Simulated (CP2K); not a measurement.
## Input and output of a self-consistent single point for LiLaTa₂O₇ (P1, 11 atoms in the cell) (CP2K)

Method: CP2K 2026.2 with PBEsol, GPW, DZVP-MOLOPT-SR-GTH basis, GTH-PBE potentials (GTH_POTENTIALS).

Input as run:

```
&GLOBAL
  PROJECT calc
  RUN_TYPE ENERGY_FORCE
  PRINT_LEVEL LOW
&END GLOBAL
&FORCE_EVAL
  METHOD Quickstep
  STRESS_TENSOR ANALYTICAL
  &DFT
    BASIS_SET_FILE_NAME BASIS_MOLOPT
    BASIS_SET_FILE_NAME BASIS_MOLOPT_UCL
    POTENTIAL_FILE_NAME GTH_POTENTIALS
    &QS
      METHOD GPW
      EPS_DEFAULT 1E-10
    &END QS
    &MGRID
      CUTOFF 500
      REL_CUTOFF 50
      NGRIDS 5
    &END MGRID
    &SCF
      SCF_GUESS ATOMIC
      EPS_SCF 1E-6
      MAX_SCF 100
      ADDED_MOS 14
      &DIAGONALIZATION
        ALGORITHM STANDARD
      &END DIAGONALIZATION
      &MIXING
        METHOD BROYDEN_MIXING
        ALPHA 0.3
        NBUFFER 8
      &END MIXING
      &SMEAR ON
        METHOD GAUSSIAN
        SIGMA [eV] 0.01
      &END SMEAR
    &END SCF
    &KPOINTS
      SCHEME MONKHORST-PACK 3 3 5
    &END KPOINTS
    &XC
      &XC_FUNCTIONAL
        &PBE
          PARAMETRIZATION PBESOL
        &END PBE
      &END XC_FUNCTIONAL
    &END XC
    &PRINT
      &MO
        EIGENVALUES T
        OCCUPATION_NUMBERS T
        NDIGITS 8
        FILENAME mo
        &EACH
          QS_SCF 0
        &END EACH
        ADD_LAST NUMERIC
      &END MO
      &MULLIKEN OFF
      &END MULLIKEN
    &END PRINT
  &END DFT
  &SUBSYS
    &CELL
      A 10.72738600 0.00000000 0.00000000
      B 9.31726700 5.31651600 0.00000000
      C -10.02232600 -2.65825800 2.75017200
      PERIODIC XYZ
    &END CELL
    &COORD
      SCALED
      Li       0.26182000     0.75970100     0.51898700
      La      -0.00925600     0.00956400    -0.00529900
      Ta       0.60991200     0.61136900     0.00212100
      Ta       0.39080300     0.38356700    -0.00399200
      O        0.40737800     0.89491800     0.47973600
      O        0.08719500     0.58900300     0.49761800
      O        0.90660300     0.42782500     0.51347100
      O        0.59124900     0.07735500     0.49041900
      O        0.70050500     0.68752400    -0.00530700
      O        0.31127000     0.29811200     0.00922700
      O        0.49252100     0.51106300     0.00301900
    &END COORD
    &KIND Li
      BASIS_SET DZVP-MOLOPT-SR-GTH-q3
      POTENTIAL GTH-PBE-q3
    &END KIND
    &KIND La
      BASIS_SET DZVP-MOLOPT-SR-GTH-q11
      POTENTIAL GTH-PBE-q11
    &END KIND
    &KIND Ta
      BASIS_SET DZVP-MOLOPT-SR-GTH-q13
      POTENTIAL GTH-PBE-q13
    &END KIND
    &KIND O
      BASIS_SET DZVP-MOLOPT-SR-GTH-q6
      POTENTIAL GTH-PBE-q6
    &END KIND
  &END SUBSYS
  &PRINT
    &FORCES ON
    &END FORCES
    &STRESS_TENSOR ON
    &END STRESS_TENSOR
  &END PRINT
&END FORCE_EVAL
```

Output (repeated stretches shortened):

```
 GLOBAL| Method name                                                        CP2K
 GLOBAL| Project name                                                       calc
 GLOBAL| Run type                                                   ENERGY_FORCE

 TOTAL NUMBERS AND MAXIMUM NUMBERS

  Total number of            - Atomic kinds:                                   4
                             - Atoms:                                         11
                             - Shell sets:                                    11
                             - Shells:                                        63
                             - Primitive Cartesian functions:                 59
                             - Cartesian basis functions:                    197
                             - Spherical basis functions:                    175

  Maximum angular momentum of- Orbital basis functions:                        3
                             - Local part of the GTH pseudopotential:          6
                             - Non-local part of the GTH pseudopotential:      4

 SCF PARAMETERS         Density guess:                                    ATOMIC
                        max_scf:                                             100
                        max_diis:                                              4
                        eps_scf:                                        1.00E-06
                        eps_diis:                                       1.00E-01
                        eps_eigval:                                     1.00E-05
                        level_shift [a.u.]:                             0.000000
                        added MOs                                        14    0
                        Mixing method:                            BROYDEN_MIXING
                                                charge density mixing in g-space
                        Smear method:                                   GAUSSIAN
                        Smearing width (sigma) [a.u.]:                  3.67E-04
                        Accuracy threshold:                             1.00E-10
                        No outer SCF

 Extrapolation method: initial_guess

 Number of electrons:                                                         82
 Number of occupied orbitals:                                                 41
 Number of molecular orbitals:                                                55

 Number of orbital functions:                                                175
 Number of independent orbital functions:                                    175

 SCF WAVEFUNCTION OPTIMIZATION

  Step     Update method      Time    Convergence         Total energy    Change
     1 NoMix/Diag. 0.30E+00      -     2.15527930      -268.5742611639 -2.69E+02
     2 Broy./Diag. 0.30E+00      -     0.40540154      -259.6820219963  8.89E+00
     3 Broy./Diag. 0.30E+00      -     0.05369045      -268.2232544363 -8.54E+00
     4 Broy./Diag. 0.30E+00      -     0.01052609      -268.4351635642 -2.12E-01
     5 Broy./Diag. 0.30E+00      -     0.00996779      -267.8649939226  5.70E-01
     6 Broy./Diag. 0.30E+00      -     0.00249542      -267.8501975621  1.48E-02
     7 Broy./Diag. 0.30E+00      -     0.00142020      -267.9292797649 -7.91E-02
   [... 4 lines left out ...]
    12 Broy./Diag. 0.30E+00      -     0.00001194      -267.9471746097  7.56E-04
    13 Broy./Diag. 0.30E+00      -     0.00000824      -267.9471458263  2.88E-05
    14 Broy./Diag. 0.30E+00      -     0.00000123      -267.9471360059  9.82E-06
    15 Broy./Diag. 0.30E+00      -     0.00000169      -267.9471547461 -1.87E-05
    16 Broy./Diag. 0.30E+00      -     0.00000031      -267.9471625702 -7.82E-06

  *** SCF run converged in    16 steps ***

  Electronic density on regular grids:        -81.9999999922        0.0000000078
  Core density on regular grids:               81.9999999943       -0.0000000057
  Total charge density on r-space grids:        0.0000000021
  Total charge density g-space grids:           0.0000000021

  Overlap energy of the core charge distribution:               0.00000055049946
  Self energy of the core charge distribution:               -534.19153254300033
  Core Hamiltonian energy:                                    132.33838453783821
  Hartree energy:                                             177.86297426989233
  Exchange-correlation energy:                                -43.95698938539062
  Smearing free energy correction:                              0.00000000000000
  Fermi energy:                                                 0.19043289318560

  Total energy:                                              -267.94716257016097
  Total energy (extrapolated to sigma->0):                   -267.94716257016097

 ENERGY| Total FORCE_EVAL ( QS ) energy [hartree]           -267.947163032654998

 FORCES| Atomic forces [hartree/bohr]
 FORCES|   Atom     x               y               z               |f|
 FORCES|      1 -6.95928142E-04 -9.85800985E-04 -4.21128819E-04   1.27807239E-03
 FORCES|      2 -1.20680490E-02 -9.88775907E-03 -1.78683960E-03   1.57034513E-02
 FORCES|      3  2.31160664E-02  3.38770567E-04 -8.95857227E-03   2.47936143E-02
 FORCES|      4 -2.63866384E-02 -9.01606002E-03 -4.91950925E-03   2.83151125E-02
 FORCES|      5 -1.15456144E-02  1.83459284E-02  2.04285813E-02   2.97859234E-02
 FORCES|      6  4.90431765E-03 -2.96168196E-03 -2.05929766E-03   6.08807018E-03
 FORCES|      7  8.67655095E-04 -1.02696180E-02 -6.90245566E-03   1.24041031E-02
 FORCES|      8 -2.39838654E-03  1.61876803E-02  1.40115166E-02   2.15433481E-02
 FORCES|      9 -2.16636187E-02 -2.95719858E-03  8.06168496E-04   2.18793809E-02
 FORCES|     10  4.22780376E-02  1.15909268E-02 -3.60441291E-03   4.39860642E-02
 FORCES|     11  3.52888419E-03 -1.04102054E-02 -6.58814605E-03   1.28151890E-02
 FORCES| Sum    -6.32742356E-05 -2.50180660E-05  5.90411365E-06
 FORCES| Total atomic force                                       6.82963475E-05

 STRESS| Analytical stress tensor [bar]
 STRESS|                        x                   y                   z
 STRESS|      x       -9.62982361553E+04  -1.25983162194E+04   8.93156013158E+02
 STRESS|      y       -1.25983162194E+04  -4.93037108376E+04   2.16500303972E+02
 STRESS|      z        8.93156013158E+02   2.16500303972E+02  -4.76341053360E+04
 STRESS| 1/3 Trace                                            -6.44120174429E+04
```

The run converged in 16 iterations.

The starting cell comes from a database of computed structures (which also holds hypothetical and non-ambient phases and stackings), without a prior relaxation at this level. Its atoms were displaced at random from the sites of space group no. 119. Values carry the incompleteness of an atom-centred basis. The potentials were made for another functional than the one used. With a pressure of about -6 GPa the cell is away from its equilibrium volume at this level. Forces in this geometry exceed 1 eV/Å.

Cost on one core of a shared machine: roughly 10 min.
